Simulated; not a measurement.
Output of an unnamed-code run (abridged):

```
WARN basis.ecutwfc = 420 eV, the default
WARN dft: RAYON_NUM_THREADS=1 ignored (pool sized by the plan → 1); use --threads N
Pseudopotentials: kind: paw
Pseudopotential: Bi, paw, valence charge 15
Pseudopotential: F, paw, valence charge 7
Crystal: 8 atoms, lattice volume = 159.837 Å³
Basis set: ecut = 420 eV, 3125 PW (Γ), exchange–correlation on 90×90×90 points (8 copies of the dense FFT grid, shifted against one another)
Bands: 44, of which v1, the nominal top of the filled ones, is band 36 counted from 1 (35 counted from 0)
Symmetry: 6 space group operations
Space group: R32 (ITA 155), of the structure as read, at distance tolerance 5.4e-5 Å
k-points: 19 of 125 (time reversal used)
Initial density: superposition of atomic densities (neutral atoms: chi_scale 0, normalization atom), corrected by the library's trained network
Initial wavefunctions: pseudopotential atomic-orbital guess
Eigensolver: davidson
Functional: x = pbe(κ = 0.804, μ = 0.2195149727645171), c = pbe(β = 0.06672455060314922)
SCF iter   1: F=—  HF=-29644.280652 eV  |F-HF|=—  |Δ(HF+E_count)|=         —  Δρ=1.63e-3  dr2=5.34e-3  ethr=1.77e-3  ⟨swp⟩=6.0  Hψ=3258  notcnv=0
all-band conjugate gradients solve this SCF's bands
preconditioner: auto → Resta (q_TF=auto, 2.389 Å⁻¹)
SCF iter   2: F=—  HF=-29644.283510 eV  |F-HF|=—  |Δ(HF+E_count)|=   2.86e-3  Δρ=9.89e-4  dr2=9.70e-4  ethr=7.42e-6  ⟨swp⟩=2.2  Hψ=1677  notcnv=0
SCF iter   3: F=—  HF=-29644.283660 eV  |F-HF|=—  |Δ(HF+E_count)|=   1.50e-4  Δρ=4.07e-4  dr2=3.31e-4  ethr=1.35e-6  ⟨swp⟩=2.9  Hψ=1406  notcnv=0
SCF iter   4: F=—  HF=-29644.283719 eV  |F-HF|=—  |Δ(HF+E_count)|=   5.89e-5  Δρ=1.33e-4  dr2=3.33e-5  ethr=4.60e-7  ⟨swp⟩=2.0  Hψ=1174  notcnv=0
SCF iter   5: F=—  HF=-29644.283845 eV  |F-HF|=—  |Δ(HF+E_count)|=   1.27e-4  Δρ=4.04e-5  dr2=2.60e-6  ethr=4.62e-8  ⟨swp⟩=2.0  Hψ=1183  notcnv=0
SCF iter   6: F=—  HF=-29644.283846 eV  |F-HF|=—  |Δ(HF+E_count)|=   2.35e-7  Δρ=2.56e-5  dr2=6.81e-7  ethr=3.61e-9  ⟨swp⟩=2.0  Hψ=1180  notcnv=0
SCF iter   7: F=-29644.283845 eV  HF=-29644.283845 eV  |F-HF|=7.77e-8  |Δ(HF+E_count)|=   2.02e-7  Δρ=9.27e-6  dr2=8.80e-8  ethr=1.39e-10  ⟨swp⟩=7.9  Hψ=4198  notcnv=0
SCF 1 converged in 7 iterations: F = -29644.283845 eV  dr2 = 8.80e-8
SCF converged after 7 iterations
Free energy (F): -29644.283845 eV
Harris-Foulkes:  -29644.283845 eV  (|F-HF|=7.77e-8)
Internal energy: -29644.283845 eV  (E = F + TS)
E sigma→0 (E₀):  -29644.283845 eV
Entropy (-TS):   -0.000000 eV (-0.000 meV/atom)
Fermi energy:    5.523668 eV
--- Per-component energies (eV) ---
  E_band       = -658.472735
  E_kinetic    = 1848.606502
  E_local      = -8458.139130  (includes V_loc(G=0)·N_el)
  E_nonlocal   = 1574.812070
  E_hartree    = 3126.772850
  E_xc         = -786.550103
  E_vxc        = -907.813092  (∫ρ·V_xc dr)
  E_paw        = -22529.400832  (= ΣΔE_a)
  E_vpaw       = -969.507916  (= ΣTr[D̂ρ^β])
  E_aug_tail   = 0.011662  (compensation charges beyond the density's cutoff)
  E_ewald      = -4420.396864
  E_smearing   = -0.000000  (= −TS)
  E_closure    = 0.000000  (closes the sum)
  Σ components = -29644.283845   (vs F -29644.283845, Δ=0.00e0)
--- Forces (eV/Å), atoms counted from 1 ---
  atom   1  Bi     0.00000000     0.00000000     4.75564223
  atom   2  Bi     0.00000000    -0.00000000    -4.75564223
  atom   3  F     -0.09899544     0.00000000     0.00000000
  atom   4  F      0.04949772    -0.08573257     0.00000000
  atom   5  F      0.04949772     0.08573257    -0.00000000
  atom   6  F      0.98205966     0.00000000     0.00000000
  atom   7  F     -0.49102983     0.85048861    -0.00000000
  atom   8  F     -0.49102983    -0.85048861     0.00000000
  max |Σ_I F_I| component: 8.88e-16 eV/Å
--- Stress (GPa, compression-positive) ---
       13.821431       0.000000       0.000000
       -0.000000      13.821431       0.000000
        0.000000       0.000000       9.705522
  P = ⅓ Tr σ = 12.4495 GPa (124.495 kbar)
  The stress holds the Pulay correction. Without it, at fixed plane waves, as pw.x and ABINIT print it: P = 11.9790 GPa
--- Band table (eV; the first three rows and the last of 19) ---
  k-point 0: bands = ["-21.3470", "-21.3470", "-21.0021", "-18.9946", "-18.9946", "-18.8507", "-18.8507", "-18.8319", "-18.8319", "-18.8284", "-18.8213", "-18.6648", "-18.6648", "-18.3488", "-17.2163", "-17.2163", "-8.6929", "-4.1748", "-3.7148", [...]
  k-point 1: bands = ["-21.3407", "-21.3202", "-21.0334", "-19.1960", "-19.0397", "-18.8459", "-18.8337", "-18.8311", "-18.8263", "-18.8167", "-18.8118", "-18.6772", "-18.4139", "-18.2228", "-17.3142", "-17.3134", "-8.4565", "-5.3542", "-3.5776", [...]
  k-point 2: bands = ["-21.3303", "-21.2553", "-21.1058", "-19.3584", "-19.0748", "-18.8505", "-18.8261", "-18.8242", "-18.8198", "-18.8175", "-18.8016", "-18.7316", "-18.0260", "-17.9189", "-17.5723", "-17.5656", "-7.8226", "-6.5797", "-3.3011", [...]
  k-point 18: bands = ["-21.3301", "-21.3138", "-21.0317", "-19.3581", "-19.2264", "-18.8473", "-18.8322", "-18.8310", "-18.8143", "-18.8125", "-18.7828", "-18.4395", "-18.1407", "-18.0273", "-17.5641", "-17.5339", "-7.9478", "-6.1219", "-3.3508", [...]
```

The structure:

```xyz
8
Lattice="3.0118 1.7389 5.0867 -3.0118 1.7389 5.0867 0.0000 -3.4777 5.0867" Properties=species:S:1:pos:R:3 pbc="T T T"
Bi     0.0000     0.0000     3.6167
Bi     0.0000     0.0000    11.6435
F     -0.4217     1.7389     5.0867
F     -1.2951    -1.2346     5.0867
F      1.7167    -0.5043     5.0867
F     -2.5901     0.0000     7.6301
F      1.2951    -2.2431     7.6301
F      1.2951     2.2431     7.6301
```

Problem. What input produced this log?

Solution. Other spellings and defaults could give the same log, and not every line can be read from it. The input that was run (DFT, PBE, plane waves, default PAW files):

Input for the unnamed code:
```yaml
# BiF3
crystal:
  lattice:
    - [3.011787, 1.738856, 5.086738]
    - [-3.011787, 1.738856, 5.086738]
    - [0.000000, -3.477712, 5.086738]
  atoms:
    - { symbol: Bi, position: [0.237000, 0.237000, 0.237000] }
    - { symbol: Bi, position: [0.763000, 0.763000, 0.763000] }
    - { symbol: F, position: [0.430000, 0.570000, 0.000000] }
    - { symbol: F, position: [0.000000, 0.430000, 0.570000] }
    - { symbol: F, position: [0.570000, 0.000000, 0.430000] }
    - { symbol: F, position: [0.070000, 0.930000, 0.500000] }
    - { symbol: F, position: [0.500000, 0.070000, 0.930000] }
    - { symbol: F, position: [0.930000, 0.500000, 0.070000] }
kpoints:
  mp_grid:
    grid: [5, 5, 5]
hamiltonian:
  xc: pbe
  pseudopotentials:
    kind: paw
scf:
  occupations:
    method: fermi_dirac
    width: 0.1
output:
  forces: true
  eigenvalues: true
  stress: true
```

The starting cell was generated: these elements placed on a structure prototype, without a prior relaxation; it need not be a known phase or ordering of this composition. Spin-orbit coupling is off. With a pressure of about 12 GPa the cell is away from its equilibrium volume at this level. Forces in this geometry exceed 1 eV/Å. The unnamed code's pressure includes its estimate of the finite-basis (Pulay) stress.

The unnamed code is a quantum-chemistry and plane-wave program.
